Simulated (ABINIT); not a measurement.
**A self-consistent single point of AlB₂ (P6/mmm, 3 atoms in the cell) with ABINIT**

Method of the run: PBE, norm-conserving pseudopotentials (PseudoDojo nc-sr-05 PBE standard) (plane waves; ABINIT).

Input as run:

```
# AlB2, PseudoDojo nc-sr-05 PBE standard
pp_dirpath "./"
pseudos "Al.upf, B.upf"
acell 3*1.0 Angstrom
rprim
         2.9893060371   -0.0000000086    0.0000000000
        -1.4946530111    2.5888149722    0.0000000000
         0.0000000000    0.0000000000    3.2602560000
natom 3
ntypat 2
znucl 13 5
typat 1 2 2
xred
         0.0000000000    0.0000000000    0.0000000000
         0.6666666667    0.3333333333    0.5000000000
         0.3333333333    0.6666666667    0.5000000000
ecut 38 Ha
occopt 3
tsmear 0.00183747
nband 10
kptopt 1
ngkpt 17 17 13
nshiftk 1
shiftk 0 0 0
nstep 60
toldfe 1.0e-09
prtwf 0
prtden 0
enunit 2
```

The program printed (abridged):

```
 Symmetries : space group P6/m m m (#191); Bravais hP (primitive hexag.)

 -outvars: echo values of preprocessed input variables --------
            acell      1.8897261329E+00  1.8897261329E+00  1.8897261329E+00 Bohr
             ecut      3.80000000E+01 Hartree
           enunit           2
              ixc     -101130
         kptrlatt       17    0    0      0   17    0      0    0   13
          kptrlen      8.00928825E+01
            natom           3
            nband          10
            ngfft          32      32      36
             nkpt         231
            nstep          60
             nsym          24
           ntypat           2
           occopt           3
            rprim      2.9893060371E+00 -8.6000000000E-09  0.0000000000E+00
                      -1.4946530111E+00  2.5888149722E+00  0.0000000000E+00
                       0.0000000000E+00  0.0000000000E+00  3.2602560000E+00
          spgroup         191
           toldfe      1.00000000E-09 Hartree
           tsmear      1.83747000E-03 Hartree
            typat      1  2  2
             xred      0.0000000000E+00  0.0000000000E+00  0.0000000000E+00
                       6.6666666667E-01  3.3333333333E-01  5.0000000000E-01
                       3.3333333333E-01  6.6666666667E-01  5.0000000000E-01
            znucl       13.00000    5.00000

== DATASET  1 ==================================================================

 Real(R)+Recip(G) space primitive vectors, cartesian coordinates (Bohr,Bohr^-1):
 R(1)=  5.6489697 -0.0000000  0.0000000  G(1)=  0.1770234  0.1022045  0.0000000
 R(2)= -2.8244849  4.8921513  0.0000000  G(2)=  0.0000000  0.2044091  0.0000000
 R(3)=  0.0000000  0.0000000  6.1609910  G(3)=  0.0000000  0.0000000  0.1623116
 Unit cell volume ucvol=  1.7026277E+02 bohr^3
 Angles (23,13,12)=  9.00000000E+01  9.00000000E+01  1.20000000E+02 degrees

 getcut: wavevector=  0.0000  0.0000  0.0000  ngfft=  32  32  36
         ecut(hartree)=     38.000   => boxcut(ratio)=   2.04138

12 -101130 2 -1 1876                          pspcod,pspxc,lmax,lloc,mmax
     nproj     2     2     2

12 -101130 1 -1 1534                          pspcod,pspxc,lmax,lloc,mmax
     nproj     2     2     0

   9.77246855E+01                                ecore*ucvol(ha*bohr**3)

_setup2: Arith. and geom. avg. npw (full set) are    1905.094    1905.081

--- !BeginCycle
solver: {iscf: 7, nstep: 60, nline: 4, wfoptalg: 0, }
tolerances: {toldfe: 1.00E-09, }
...

     iter   Etot(hartree)      deltaE(h)  residm     vres2
 ETOT  1  -8.1358798879094    -8.136E+00 1.601E-01 4.134E+02
 ETOT  2  -8.2029804128741    -6.710E-02 6.339E-02 9.394E+00
 ETOT  3  -8.2044512756249    -1.471E-03 1.736E-02 7.493E-02
 ETOT  4  -8.2044597243300    -8.449E-06 6.755E-03 1.438E-04
 ETOT  5  -8.2044597438573    -1.953E-08 4.557E-03 3.457E-06
 ETOT  6  -8.2044597442519    -3.946E-10 1.557E-03 2.613E-08
 ETOT  7  -8.2044597442551    -3.221E-12 2.053E-03 1.199E-10

 At SCF step    7, etot is converged :
  for the second time, diff in etot=  3.221E-12 < toldfe=  1.000E-09

 Cartesian components of stress tensor (hartree/bohr^3)
  sigma(1 1)= -1.42168322E-04  sigma(3 2)=  0.00000000E+00
  sigma(2 2)= -1.42168323E-04  sigma(3 1)=  0.00000000E+00
  sigma(3 3)= -7.62918656E-05  sigma(2 1)= -2.72184818E-15

 ----iterations are completed or convergence reached----

 reduced coordinates (array xred) for    3 atoms
       0.000000000000      0.000000000000      0.000000000000
       0.666666666667      0.333333333333      0.500000000000
       0.333333333333      0.666666666667      0.500000000000
 cartesian forces (eV/Angstrom) at end:
    1     -0.00000000000000    -0.00000000000000    -0.00000000000000
    2     -0.00000000000000    -0.00000000000000    -0.00000000000000
    3      0.00000000000000     0.00000000000000    -0.00000000000000
 frms,max,avg= 4.6218210E-27 8.4908273E-27   0.000E+00  0.000E+00  0.000E+00 e/A
 length scales=  1.889726132886  1.889726132886  1.889726132886 bohr
              =  1.000000000000  1.000000000000  1.000000000000 angstroms
 Fermi (or HOMO) energy (hartree) =   0.37807   Average Vxc (hartree)=  -0.42911
 Eigenvalues (hartree) for nkpt= 231  k points:
 kpt#   1, nband= 10, wtk=  0.00027, kpt=  0.0000  0.0000  0.0000 (reduced coord)
  -0.20842    0.18275    0.31726    0.31726    0.35181    0.50351    0.50351    0.63655
   0.71898    0.71972
      occupation numbers for kpt#   1
   2.00000    2.00000    2.00000    2.00000    2.00000    0.00000    0.00000    0.00000
   0.00000    0.00000
 prteigrs : prtvol=0 or 1, do not print more k-points.

 Fermi (or HOMO) energy (eV) =  10.28771   Average Vxc (eV)= -11.67655
 Eigenvalues (   eV  ) for nkpt= 231  k points:
 kpt#   1, nband= 10, wtk=  0.00027, kpt=  0.0000  0.0000  0.0000 (reduced coord)
  -5.67146    4.97282    8.63309    8.63309    9.57314   13.70134   13.70134   17.32128
  19.56432   19.58449
 prteigrs : prtvol=0 or 1, do not print more k-points.

--- !EnergyTerms
comment             : Components of total free energy in Hartree
kinetic             :  5.21157191850304E+00
hartree             :  6.36128436181294E-01
xc                  : -3.64537735426953E+00
Ewald energy        : -9.71405820630828E+00
psp_core            :  5.73963904789060E-01
local_psp           : -1.63276992099984E+00
non_local_psp       :  3.66206243882932E-01
internal            : -8.20433497822131E+00
'-kT*entropy'       : -1.24766033826599E-04
total_energy        : -8.20445974425514E+00
total_energy_eV     : -2.23254703464844E+02
band_energy         :  1.08540059202472E+00
...

-Cartesian components of stress tensor (GPa)         [Pressure=  3.5367E+00 GPa]
- sigma(1 1)= -4.18273575E+00  sigma(3 2)=  0.00000000E+00
- sigma(2 2)= -4.18273575E+00  sigma(3 1)=  0.00000000E+00
- sigma(3 3)= -2.24458380E+00  sigma(2 1)= -8.00795248E-11

 Calculation completed.
```

The run converged in 7 iterations.

The starting cell comes from a database of computed structures (which also holds hypothetical and non-ambient phases and stackings), without a prior relaxation at this level. Its lattice was rescaled by a random factor within 2.5 % of one. With a pressure of about 4 GPa the cell is away from its equilibrium volume at this level.

Cost on one core of a shared machine: roughly 80 s.
